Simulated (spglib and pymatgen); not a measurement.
## Ba₃In₂O₅F₂ in I4/mmm

Space group I4/mmm (No. 139); a = b = 4.2486 Å, c = 23.1909 Å, α = β = γ = 90.00°

```json
[
 {"atom": "Ba", "site": "2b", "symmetry": "4/mmm", "x": "0.0000", "y": "0.0000", "z": "0.5000"},
 {"atom": "Ba", "site": "4e", "symmetry": "4mm", "x": "0.0000", "y": "0.0000", "z": "0.3238"},
 {"atom": "In", "site": "4e", "symmetry": "4mm", "x": "0.0000", "y": "0.0000", "z": "0.0911"},
 {"atom": "O", "site": "8g", "symmetry": "2mm.", "x": "0.0000", "y": "0.5000", "z": "0.1037"},
 {"atom": "O", "site": "2a", "symmetry": "4/mmm", "x": "0.0000", "y": "0.0000", "z": "0.0000"},
 {"atom": "F", "site": "4e", "symmetry": "4mm", "x": "0.0000", "y": "0.0000", "z": "0.2051"}
]
```

The cell is strained by -2 % along [110]; perpendicular directions and fractional coordinates are kept.

### Question
What space group results, and how do the sites split?

### Answer
Orthorhombic, point group mmm (order 8, from 16), Pearson symbol oF48. Sites in one of the equivalent settings:

Space group Fmmm (No. 69); a = 5.8883 Å, b = 6.0085 Å, c = 23.1909 Å, α = 90.00°, β = 90.00°, γ = 90.00°

| atom | site | symmetry | x | y | z |
|---|---|---|---|---|---|
| Ba | 4b | mmm | 0.5000 | 0.5000 | 0.5000 |
| Ba | 8i | mm2 | 0.0000 | 0.0000 | 0.3238 |
| In | 8i | mm2 | 0.0000 | 0.0000 | 0.0911 |
| O | 16j | ..2 | 0.2500 | 0.2500 | 0.1037 |
| O | 4a | mmm | 0.0000 | 0.0000 | 0.0000 |
| F | 8i | mm2 | 0.0000 | 0.0000 | 0.2051 |

The structure is the DFT-relaxed one (GGA, GGA+U or r2SCAN) of Materials Project entry mp-21445. Analysis: spglib and pymatgen, 0.01 Å.
